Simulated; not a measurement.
# Tl3Fe, from a guessed structure to a relaxed one, part 2 of 2

Starting from a made-up structure for Tl3Fe, the aim is the relaxed cell, its shortest contacts and, where a second run follows, its electronic structure.

DFT, PBE, plane-wave PAW, files of the set soft_1, scalar-relativistic, ferromagnetic start, cell and ions relaxed at zero pressure; PAW set soft_1 (the session's first sound run).

So far: Set-up; Relaxation of the guess. The relaxed cell has a, b, c = 3.128, 4.703, 14.221 Å (conventional setting).

## 3. Bands of the relaxed cell

With the geometry fixed, one more self-consistent run, with a narrower smearing and the mesh shown in its input, gives the bands, and its pressure, and its forces where symmetry allows any, show how far the geometry depends on these settings.

This step: DFT, PBE, plane-wave PAW, files of the set soft_1, scalar-relativistic, ferromagnetic start, bands and density of states at the relaxed cell; PAW set soft_1.

File input.yaml:

```yaml
crystal:
  lattice:
    - [-1.5639905222, 7.1107384792, 2.3514165014]
    - [1.5639905222, -7.1107384792, 2.3514165014]
    - [1.5639905222, 7.1107384792, -2.3514165014]
  atoms:
    - { symbol: Tl, position: [0.5941204893, 0.9154683108, 0.6786521785] }
    - { symbol: Tl, position: [0.9154908732, 0.4154908732, 0.5] }
    - { symbol: Tl, position: [0.2368161324, 0.9154683108, 0.3213478215] }
    - { symbol: Fe, position: [0.4154725051, 0.4154725051, 0.0], spin: 2.7 }
magnetization:
  spin_polarized: true
kpoints:
  mp_grid: { grid: [12, 12, 12] }
  band_path:
    path:
      - [[0.0, 0.0, 0.0], [0.26209425, -0.26209425, -0.26209425], [0.03943243, -0.48475606, -0.03943243], [0.0, -0.5, 0.0], [-0.25, -0.25, -0.25], [0.0, 0.0, -0.5], [-0.26209425, 0.26209425, -0.73790575], [-0.5, 0.5, -0.5], [0.0, 0.0, 0.0], [-0.27733819, -0.27733819, 0.27733819], [-0.5, 0.0, 0.0], [-0.25, -0.25, -0.25]]
      - [[-0.03943243, -0.51524394, 0.03943243], [-0.27733819, -0.27733819, 0.27733819]]
      - [[-0.72266181, 0.27733819, -0.27733819], [-0.5, 0.5, -0.5]]
    npoints: 6
scf:
  occupations: { method: fermi_dirac, width: 0.03 }
  n_extra_bands: 10
hamiltonian:
  xc: pbe
  pseudopotentials: { kind: paw, paw: { folder: soft_1 } }
output:
  forces: true
  stress: true
  write_bands: true
  dos: { projected: true }
  write_density: true
  write_potential: true
  elf: true
  volumetric_format: npy
```

On the command line:

```sh
$ dft run input.yaml --threads 4 --pin off --max-ram 8192MiB --backend cpu --events-out ev --progress --plain --runs-dir out
```

Numbers of over 12 decimals in the logs are rounded to 6 here.

Output:

```text
basis.fft_grid_basis auto: the FFT boxes are laid along the combinations [[1, 1, 0], [0, 1, 0], [0, 1, 1]] of the cell's own vectors, 4.703, 7.651 and 3.128 Å long. The dense box has 32×54×24 points. Along the cell's own vectors, as sized, it would have 54×54×54, 3.80 times as many. Of the 4 symmetry operations that the crystal satisfies within crystal.symmetry.tolerance (time reversal apart; of a slab, those that ke [...]
[...]
Crystal: 4 atoms, lattice volume = 104.602 Å³
Basis set: ecut = 420 eV, 2049 PW (Γ), FFT grids on a1+a2, a2, a2+a3, exchange–correlation on 64×108×48 points (8 copies of the dense FFT grid, shifted against one another)
Bands: 38, of which v1, the nominal top of the filled ones, is band 28 counted from 1 (27 counted from 0)
Symmetry: 4 space group operations
[...]
k-points: 280 of 1728 (time reversal used)
[...]
Starting moments: Σ|m| = 2.7 μB on 1 of 4 sites
[...]
SCF iter   1: F=—  HF=-38817.028443 eV  |F-HF|=—  |Δ(HF+E_count)|=         —  Δρ=2.00e-2 (↑2.00e-2 ↓1.47e-2)  dr2=2.70e0  dr2_m=5.97e-2  M=2.427 μB ∫|m|=2.904 μB  β_m=0.30  ethr=3.10e-3  ⟨swp⟩=6.3  Hψ=87109  notcnv=0
[...]
SCF iter  12: F=-38817.840179 eV  HF=-38817.840179 eV  |F-HF|=4.66e-8  |Δ(HF+E_count)|=   3.10e-8  Δρ=5.15e-6 (↑1.55e-6 ↓5.15e-6)  dr2=6.33e-8  dr2_m=3.93e-9  M=2.398 μB ∫|m|=3.038 μB  ethr=1.82e-10  ⟨swp⟩=11.7  Hψ=141517  notcnv=0
SCF 1 converged in 12 iterations: F = -38817.840179 eV  dr2 = 6.33e-8
[...]
NSCF: frozen V_eff on 81 k-points
SCF converged after 12 iterations
Magnetization: 2.3975 μB (28.6988 up, 26.3012 down)
Absolute magnetization: 3.0430 μB (∫|ρ↑−ρ↓|, with the PAW one-centre terms)
[...]
Per-site moments (μB) at R_I (Å): [(-0.025440, 1.230690), (-0.041559, 1.164889), (-0.025440, 1.230690), (2.679147, 1.164889)]
Free energy (F): -38817.840179 eV
[...]
Internal energy: -38817.831804 eV  (E = F + TS)
E sigma→0 (E₀):  -38817.835991 eV
Entropy (-TS):   -0.008375 eV (-2.094 meV/atom)
Fermi energy:    10.480499 eV
[...]
--- Forces (eV/Å), atoms counted from 1 ---
  atom   1  Tl     0.00000000     0.01913764     0.00006787
  atom   2  Tl     0.00000000     0.00000000    -0.00060727
  atom   3  Tl     0.00000000    -0.01913764     0.00006787
  atom   4  Fe     0.00000000     0.00000000     0.00047150
  max |Σ_I F_I| component: 3.08e-8 eV/Å
--- Stress (GPa, compression-positive) ---
       -0.208347       0.000000       0.000000
        0.000000       0.064198       0.000000
        0.000000       0.000000      -0.215043
  P = ⅓ Tr σ = -0.1197 GPa (-1.197 kbar)
--- Band table (eV; the first three rows and the last of 560) ---
  k-point 0 ↑: bands = [... 24 lower, 8.2117, 8.3102, 8.3950, 9.8082, 10.7348, 10.9312, 11.2809, 15.5806, ... 6 higher]
  k-point 1 ↑: bands = [... 24 lower, 8.2245, 8.2451, 8.3038, 10.0885, 10.8174, 11.0926, 11.3537, 15.5685, ... 6 higher]
  k-point 2 ↑: bands = [... 24 lower, 7.9364, 8.2313, 8.4020, 10.7034, 11.0343, 11.5880, 11.5885, 14.3988, ... 6 higher]
  k-point 279 ↓: bands = [... 24 lower, 9.5831, 10.5461, 10.7034, 11.1418, 11.1974, 12.2866, 13.1837, 13.2815, ... 6 higher]
```

The job ended after 81 s (4 threads of Arm Neoverse V2, shared host; peak memory 1.6 GiB; 5.3 min of CPU time).

This step gave:

```yaml
free_energy: -38817.8402 eV
energy_at_zero_smearing: -38817.8360 eV
smearing_term_ts: 0.008375 eV
fermi_energy: 10.48 eV
magnetization: 2.398 μB
absolute_magnetization: 3.043 μB
site_moments: -0.02544, -0.04156, -0.02544, 2.679 μB
pressure: -0.1197 GPa
```

bands.tsv at the labelled points (eV, zero at the Fermi level; the bands that come nearest the Fermi level along the path):

```tsv
point	band_27_up	band_28_up	band_29_up	band_30_up	band_25_dn	band_26_dn	band_27_dn	band_28_dn
Γ	-0.67	0.25	0.45	0.80	-0.52	0.20	0.65	0.72
X	-0.90	-0.25	0.99	2.98	-1.26	0.29	0.69	0.95
L	-1.15	-1.04	-0.61	-0.05	-0.34	-0.04	0.18	0.27
T	-1.49	-1.10	-0.61	-0.28	-0.31	-0.10	0.13	0.29
W	-1.45	-0.91	-0.82	-0.32	-0.37	-0.06	0.11	0.29
R	-0.89	-0.55	1.01	3.30	-0.59	-0.11	0.29	1.10
X1	-0.90	-0.25	0.99	2.98	-1.26	0.29	0.69	0.95
Z	-1.31	-1.27	1.81	2.18	0.07	0.22	0.66	0.72
Γ	-0.67	0.25	0.45	0.80	-0.52	0.20	0.65	0.72
Y	-2.17	-1.34	0.97	1.11	-0.57	-0.19	0.38	0.65
S	-2.18	-1.08	-0.18	3.80	-0.62	-0.42	0.37	0.65
W	-1.45	-0.91	-0.82	-0.32	-0.37	-0.06	0.11	0.29
L1	-1.15	-1.04	-0.61	-0.05	-0.34	-0.04	0.18	0.27
Y	-2.17	-1.34	0.97	1.11	-0.57	-0.19	0.38	0.65
Y1	-2.17	-1.34	0.97	1.11	-0.57	-0.19	0.38	0.65
Z	-1.31	-1.27	1.81	2.18	0.07	0.22	0.66	0.72
```

Spin density in the ac plane of the cell as run, not the conventional one, at fractional y = 0.415, with atoms of Tl and Fe within 0.2 Å of it.

Values in e/Å³, 11 rows by 16 columns, each cell a mean:
```
0.0 0.0 0.0 0.0 0.0 0.1 1.4 2.8 1.0 0.1 0.0 0.0 0.0 0.0 0.0 0.0
0.0 0.0 0.0 0.0 0.0 0.0 0.0 0.3 0.3 0.1 0.0 0.0 0.0 0.0 0.0 0.0
0.0 0.0 0.0 0.0 0.0 0.0 0.0 0.0 0.0 0.0 0.0 0.0 0.0 0.0 0.0 0.0
0.0 0.0 0.0 0.0 0.0 0.0 0.0 0.0 0.0 0.0 0.0 0.0 0.0 0.0 0.0 0.0
0.0 0.0 0.0 0.0 0.0 0.0 0.0 0.0 0.0 0.0 0.0 0.0 0.0 0.0 0.0 0.0
0.0 0.0 0.0 0.0 0.0 0.0 0.0 0.0 0.0 0.0 0.0 0.0 0.0 0.0 0.0 0.0
0.0 0.0 0.0 0.0 0.0 0.0 0.0 0.0 0.0 0.0 0.0 0.0 0.0 0.0 0.0 0.0
0.0 0.0 0.0 0.0 0.0 0.0 0.0 0.0 0.0 0.0 0.0 0.0 0.0 0.0 0.0 0.0
0.0 0.0 0.0 0.0 0.1 0.0 0.0 0.0 0.0 0.0 0.0 0.0 0.0 0.0 0.0 0.0
0.0 0.0 0.0 0.1 0.3 0.7 0.4 0.0 0.0 0.0 0.0 0.0 0.0 0.0 0.0 0.0
0.0 0.0 0.0 0.0 0.2 1.6 3.6 1.4 0.1 0.0 0.0 0.0 0.0 0.0 0.0 0.0
```
Columns run along a (7.7 Å), rows up along c (7.7 Å). Atoms in or near the plane, at fractional coordinates: Tl at (0.92, 0.50), Fe at (0.42, 0.00).

ELF in the ac plane of the cell as run, not the conventional one, at fractional y = 0.415, with atoms of Tl and Fe within 0.2 Å of it. It is the smooth field of the valence electrons, not physical close to the nuclei.

Ten even steps from '0' (0.04) to '9' (0.84), each cell a mean:
```
233222237962122233212
222222223563112222211
122222222233112212211
112222222111112211111
001122222211123321100
000112222222233333210
000012233222233444321
100011223322123433343
310001122222112431124
421001112222111341002
342111222111100233000
133211222211100024300
134311223221100012432
344321223322110001234
344332222322211000123
233322122222221100001
123221112222222110111
112211211222222211111
222211343222222221122
222211377422222322112
332221269842222332212
```
Columns run along a (7.7 Å), rows up along c (7.7 Å). Atoms in or near the plane, at fractional coordinates: Tl at (0.92, 0.50), Fe at (0.42, 0.00).

Electrostatic potential energy in the ac plane of the cell as run, not the conventional one, at fractional y = 0.415, with atoms of Tl and Fe within 0.2 Å of it. With pseudopotentials it is smooth inside the atoms' cores, unlike the true potential.

Ten even steps from '_' (-34 eV) to '@' (13 eV), each cell a mean:
```
@@@@%%@@@@@@%%--______--%%@@@@@@@@@@@@@@@@
@@@@@@@@@@@@@@##--____..**@@@@@@@@@@@@@@@@
@@@@@@@@@@@@@@@@%%++::::**%%@@@@@@@@@@@@@@
@@@@@@@@@@@@@@@@@@%%##**##%%@@@@@@@@@@@@@@
@@@@@@@@@@@@@@@@@@@@@@@@%%%%@@@@@@@@@@@@@@
@@@@@@@@@@@@@@@@@@@@@@@@@@@@%%%%%%%%@@@@@@
@@@@@@@@@@@@@@@@%%@@@@@@@@@@%%**++++##@@@@
@@@@@@@@@@@@@@@@@@@@@@@@@@@@%%**::..::**%%
%%@@@@@@@@@@@@@@@@@@@@@@@@@@@@**..____..++
++%%@@@@@@@@@@@@@@@@@@@@@@@@@@%%==________
..**@@@@@@@@@@@@@@@@@@@@@@@@@@@@##::______
__--%%@@@@@@@@@@@@@@@@@@@@@@@@@@@@**::____
__::**@@@@@@@@@@@@@@@@@@@@@@@@@@@@@@**::__
::--**%%@@@@@@@@@@%%@@@@@@@@@@@@@@@@@@##==
##**##%%@@@@@@@@@@@@@@@@@@@@@@@@@@@@@@@@%%
@@@@%%%%@@@@@@@@@@@@@@@@@@@@@@@@@@@@@@@@@@
@@@@@@@@%%%%%%@@@@@@@@@@@@@@@@@@@@@@@@@@@@
@@@@@@@@%%**==++%%@@@@@@@@@@@@@@@@@@@@@@@@
@@@@@@@@%%++..__::**@@@@@@@@@@@@@@@@@@@@@@
@@@@@@@@@@##..____..**@@@@@@@@%%@@@@@@@@@@
@@@@@@@@@@%%==______..##@@@@@@@@%%@@@@@@@@
```
Columns run along a (7.7 Å; values clipped at the 3rd and 97th percentile), rows up along c (7.7 Å). Atoms in or near the plane, at fractional coordinates: Tl at (0.92, 0.50), Fe at (0.42, 0.00).

## 4. Summary of results

```yaml
space_group_relaxed: Immm
conventional_cell: a = 3.128, b = 4.703, c = 14.221 Å; α = 90.0°, β = 90.0°, γ = 90.0°
volume_per_atom: 26.15 Å³ (guess 25.39)
total_moment: 2.44 μB in the cell of 4 atoms
```

**Reading.** Tl3Fe relaxes to Immm with a = 3.128, b = 4.703 and c = 14.221 Å. The guessed volume was 3 % too small. The symmetry rose from Imm2 to Immm, so the distortion of the structure type doesn't survive with these elements. The input starts from parallel moments, and no other start was typed. Bands cross the Fermi level, so it is a metal or semimetal at this level. On the 12×12×12 mesh with the narrower smearing (relaxed on 9×9×9) the largest force component is 0.019 eV/Å and the largest stress component is 0.215 GPa, against the relaxation's thresholds of 0.015 eV/Å and 0.05 GPa. The cutoff wasn't tested. A vector of the cell changed its length by 24 %, so the starting arrangement is largely lost and the mesh was laid for another shape. Spin-orbit coupling is left out, which can matter for elements this heavy. No dispersion term is used, so weakly bound directions may come out too long. Nothing here tests whether the compound is stable against decomposition.

[Logs are printed without paths, hosts, clocks, repeated set-up lines and the standing remarks that a program may print on its own settings, such as how far it seeks lower states.]

[Hosts, paths, dates, database ids (printed as entryN), source tags and the programs' standing remarks are cut or masked in the printed files.]
